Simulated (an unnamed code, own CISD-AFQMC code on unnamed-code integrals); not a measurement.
H3AlN, SMILES `[NH2][AlH-]` (excited triplet) (charge -1, multiplicity 3). This triplet is an excited state, 1.12 eV above the relaxed singlet at the level frozen-core CCSD(T)/aug-cc-pVTZ // B3LYP-D3(BJ)/def2-TZVPD (unnamed code).

Z-matrix (Å, degrees):
```
N
H 1 1.0120
H 1 1.0120 2 107.68
Al 1 1.8717 2 118.19 3 137.19
H 4 1.6272 1 117.69 2 113.59
```
Charge -1, spin multiplicity 3.

Frozen-core energies in aug-cc-pVDZ from the unnamed code at a geometry from B3LYP-D3(BJ)/def2-TZVPD; the HF reference has <S^2> = 2.00 and the T1 diagnostic is 0.020.

```tsv
level	energy (Ha)
HF	-298.09722
MP2	-298.34828
CCSD	-298.37207
CCSD(T)	-298.38116
```

### Question
Estimate the energies of CCSDT, phaseless AFQMC, CISD trial (own CISD-AFQMC code on the unnamed code integrals; ±0.28 mHa) and CCSDT(Q), and give each level's difference from CCSDT(Q).

### Answer

```
level                                                                             energy (Ha)  difference from CCSDT(Q) (mHa)
--------------------------------------------------------------------------------  -----------  ------------------------------
MP2                                                                                -298.34828                           34.41
CCSD                                                                               -298.37207                           10.62
CCSD(T)                                                                            -298.38116                            1.53
CCSDT                                                                              -298.38204                            0.65
phaseless AFQMC, CISD trial (own CISD-AFQMC code on the unnamed code integrals; ±0.28 mHa)   -298.38237                            0.32
CCSDT(Q)                                                                           -298.38269                            0.00
```
